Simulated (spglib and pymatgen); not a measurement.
Space group P-1 (No. 2); a = 4.955 Å, b = 5.001 Å, c = 10.043 Å, α = 76.94°, β = 77.44°, γ = 61.01°

```json
[
 {"atom": "Ag", "site": "1a", "symmetry": "-1", "x": "0.0000", "y": "0.0000", "z": "0.0000"},
 {"atom": "Ag", "site": "1h", "symmetry": "-1", "x": "0.5000", "y": "0.5000", "z": "0.5000"},
 {"atom": "Pd", "site": "2i", "symmetry": "1", "x": "0.2970", "y": "0.2180", "z": "0.2501"},
 {"atom": "F", "site": "2i", "symmetry": "1", "x": "0.3439", "y": "0.5554", "z": "0.1367"},
 {"atom": "F", "site": "2i", "symmetry": "1", "x": "0.0085", "y": "0.2728", "z": "0.1324"},
 {"atom": "F", "site": "2i", "symmetry": "1", "x": "0.5783", "y": "0.1719", "z": "0.3688"},
 {"atom": "F", "site": "2i", "symmetry": "1", "x": "0.2358", "y": "0.8752", "z": "0.3644"},
 {"atom": "F", "site": "2i", "symmetry": "1", "x": "0.3621", "y": "0.0631", "z": "0.8673"},
 {"atom": "F", "site": "2i", "symmetry": "1", "x": "0.0380", "y": "0.5142", "z": "0.6343"}
]
```

Task: List the spots of the zero-order Laue zone for the beam along [010].

Result: one of each Friedel pair, out to 0.59 1/Å (kinematic intensities, thin crystal, no double diffraction; above 0.5 % of the strongest):

```json
[
 {"hkl": "100", "g (1/Å)": "0.233", "d (Å)": "4.299", "I (%)": "2.3"},
 {"hkl": "1 0 -1", "g (1/Å)": "0.266", "d (Å)": "3.758", "I (%)": "100"},
 {"hkl": "102", "g (1/Å)": "0.291", "d (Å)": "3.441", "I (%)": "2.5"},
 {"hkl": "1 0 -2", "g (1/Å)": "0.330", "d (Å)": "3.033", "I (%)": "1.2"},
 {"hkl": "103", "g (1/Å)": "0.363", "d (Å)": "2.758", "I (%)": "78"},
 {"hkl": "1 0 -3", "g (1/Å)": "0.410", "d (Å)": "2.441", "I (%)": "0.6"},
 {"hkl": "004", "g (1/Å)": "0.412", "d (Å)": "2.426", "I (%)": "3.6"},
 {"hkl": "104", "g (1/Å)": "0.447", "d (Å)": "2.238", "I (%)": "1.3"},
 {"hkl": "201", "g (1/Å)": "0.464", "d (Å)": "2.157", "I (%)": "2.4"},
 {"hkl": "200", "g (1/Å)": "0.465", "d (Å)": "2.149", "I (%)": "2.5"},
 {"hkl": "202", "g (1/Å)": "0.484", "d (Å)": "2.064", "I (%)": "49"},
 {"hkl": "2 0 -1", "g (1/Å)": "0.489", "d (Å)": "2.045", "I (%)": "2.3"},
 {"hkl": "1 0 -4", "g (1/Å)": "0.498", "d (Å)": "2.007", "I (%)": "0.9"},
 {"hkl": "203", "g (1/Å)": "0.525", "d (Å)": "1.905", "I (%)": "5.6"},
 {"hkl": "2 0 -2", "g (1/Å)": "0.532", "d (Å)": "1.879", "I (%)": "34"},
 {"hkl": "2 0 -3", "g (1/Å)": "0.590", "d (Å)": "1.694", "I (%)": "4.5"}
]
```

Structure: Materials Project mp-31215, relaxed with DFT. (spglib and pymatgen; tolerance 0.01 Å.)
